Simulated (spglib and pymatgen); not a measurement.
Space group P-1 (No. 2); a = 4.672 Å, b = 6.696 Å, c = 9.180 Å, α = 75.22°, β = 85.57°, γ = 75.35°

| atom | site | symmetry | x | y | z |
|---|---|---|---|---|---|
| Ba | 1a | -1 | 0.0000 | 0.0000 | 0.0000 |
| Si | 1b | -1 | 0.0000 | 0.0000 | 0.5000 |
| H | 2i | 1 | 0.4544 | 0.4580 | 0.1696 |
| P | 2i | 1 | 0.4139 | 0.1673 | 0.6658 |
| P | 2i | 1 | 0.0957 | 0.5619 | 0.7384 |
| O | 2i | 1 | 0.5102 | 0.0879 | 0.8279 |
| O | 2i | 1 | 0.1516 | 0.0745 | 0.6465 |
| O | 2i | 1 | 0.6468 | 0.1477 | 0.5409 |
| O | 2i | 1 | 0.2872 | 0.4241 | 0.6290 |
| O | 2i | 1 | 0.0685 | 0.2279 | 0.3642 |
| O | 2i | 1 | 0.1185 | 0.5553 | 0.1669 |
| O | 2i | 1 | 0.6799 | 0.3927 | 0.1632 |

Problem. List all atoms of the conventional cell.

Solution. 22 atoms, in fractional coordinates:

```tsv
atom	x	y	z
Ba	0.0000	0.0000	0.0000
Si	0.0000	0.0000	0.5000
H	0.4544	0.4580	0.1696
H	0.5456	0.5420	0.8304
P	0.4139	0.1673	0.6658
P	0.5861	0.8327	0.3342
P	0.0957	0.5619	0.7384
P	0.9043	0.4381	0.2616
O	0.4898	0.9121	0.1721
O	0.5102	0.0879	0.8279
O	0.1516	0.0745	0.6465
O	0.8484	0.9255	0.3535
O	0.3532	0.8523	0.4591
O	0.6468	0.1477	0.5409
O	0.2872	0.4241	0.6290
O	0.7128	0.5759	0.3710
O	0.0685	0.2279	0.3642
O	0.9315	0.7721	0.6358
O	0.1185	0.5553	0.1669
O	0.8815	0.4447	0.8331
O	0.3201	0.6073	0.8368
O	0.6799	0.3927	0.1632
```

Coordinates from mp-722278 of the Materials Project (computed, not measured). (spglib and pymatgen; tolerance 0.01 Å.)
